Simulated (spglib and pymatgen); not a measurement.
A powder of Sr₂H₃I is trigonal.

Simulated powder pattern, Cu Kα, λ = 1.54184 Å (kinematic, ideal powder, no thermal factors, no anomalous dispersion; the 18 strongest lines at most, above 1 %, up to 2θ = 90°):

```csv
2θ (°),I/Imax (%)
11.52,5.1
26.90,100
33.76,58
35.04,17
42.62,30
51.12,17
53.86,14
55.44,14
56.31,25
65.89,7.9
68.68,14
71.00,6.0
72.35,12
78.02,4.9
81.70,4.4
86.47,7.3
88.49,7.2
89.38,6.5
```

### Question
Assign Miller indices and find the cell.

### Answer
Centring P, a = 4.2427 Å, b = 4.2427 Å, c = 7.6828 Å, α = 90.00°, β = 90.00°, γ = 120.00°. Lines: 11.52° (0001), 26.90° (0 1 -1 1)+(1 0 -1 1), 33.76° (1 0 -1 2)+(0 1 -1 2), 35.04° (0003), 42.62° (1 1 -2 0), 51.12° (2 0 -2 1)+(0 2 -2 1), 53.86° (0 1 -1 4), 55.44° (0 2 -2 2)+(2 0 -2 2), 56.31° (1 1 -2 3), 65.89° (1 0 -1 5)+(0 1 -1 5), 68.68° (1 2 -3 1)+(2 1 -3 1), 71.00° (2 0 -2 4), 72.35° (2 1 -3 2)+(1 2 -3 2), 78.02° (3 0 -3 0), 81.70° (0 2 -2 5)+(2 0 -2 5), 86.47° (1 2 -3 4), 88.49° (3 0 -3 3)+(0 3 -3 3), 89.38° (1 1 -2 6). The structure behind the pattern has space group P-3m1 (No. 164); the lines alone need not fix it.

Coordinates from mp-1019269 of the Materials Project (computed, not measured). Worked out with spglib and pymatgen to 0.01 Å.
